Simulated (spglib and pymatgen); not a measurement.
The cell below is in an arbitrary setting: basis, origin, orientation and order of atoms are not standard.

```
Na6Si2Se7
1.0
   -8.66710    15.97801    -2.47647
    5.02969   -14.47729    -3.50083
  -14.24154    14.34925     1.70489
Na Se Si
12 14 4
Direct
  0.79039   0.24413   0.07605
  0.37719   0.03753   0.78265
  0.37719   0.92113   0.02065
  0.92539   0.75343   0.62755
  0.08379   0.58263   0.54835
  0.24219   0.41183   0.46915
  0.08379   0.08263   0.54835
  0.64179   0.45183   0.99995
  0.64179   0.77143   0.53875
  0.79039   0.12773   0.31405
  0.52579   0.71343   0.09675
  0.52579   0.39383   0.55795
  0.15619   0.86883   0.01215
  0.83679   0.26983   0.80435
  0.83679   0.14843   0.53935
  0.21259   0.48243   0.78895
  0.95499   0.85363   0.91775
  0.59539   0.78643   0.84635
  0.57219   0.77483   0.35795
  0.21259   0.31163   0.17895
  0.57219   0.37883   0.25035
  0.33079   0.01683   0.55735
  0.33079   0.89543   0.29235
  0.59539   0.39043   0.73875
  0.01139   0.29643   0.08455
  0.95499   0.68283   0.30775
  0.92319   0.48513   0.97215
  0.24439   0.14573   0.81155
  0.24439   0.68013   0.12455
  0.92319   0.01953   0.28515
```

Q: Reduce this cell to its standard setting and name the space group.

A: Monoclinic, point group 2/m, Pearson symbol mS60; the primitive cell holds 30 atoms. Sites, in one of the equivalent choices of origin:

Space group C2/c (No. 15); a = 9.3862 Å, b = 10.8048 Å, c = 15.7209 Å, α = 90.00°, β = 105.00°, γ = 90.00°

| atom | site | symmetry | x | y | z |
|---|---|---|---|---|---|
| Na | 4e | 2 | 0.0000 | 0.4208 | 0.2500 |
| Na | 4b | -1 | 0.0000 | 0.5000 | 0.0000 |
| Na | 8f | 1 | 0.1190 | 0.1467 | 0.5728 |
| Na | 8f | 1 | 0.2694 | 0.2210 | 0.1404 |
| Si | 8f | 1 | 0.1565 | 0.0803 | 0.3607 |
| Se | 4e | 2 | 0.0000 | 0.0362 | 0.7500 |
| Se | 8f | 1 | 0.0538 | 0.2558 | 0.3942 |
| Se | 8f | 1 | 0.3050 | 0.4356 | 0.0304 |
| Se | 8f | 1 | 0.3675 | 0.1235 | 0.3218 |

Coordinates from mp-16961 of the Materials Project (computed, not measured). By spglib and pymatgen, symprec 0.01 Å.
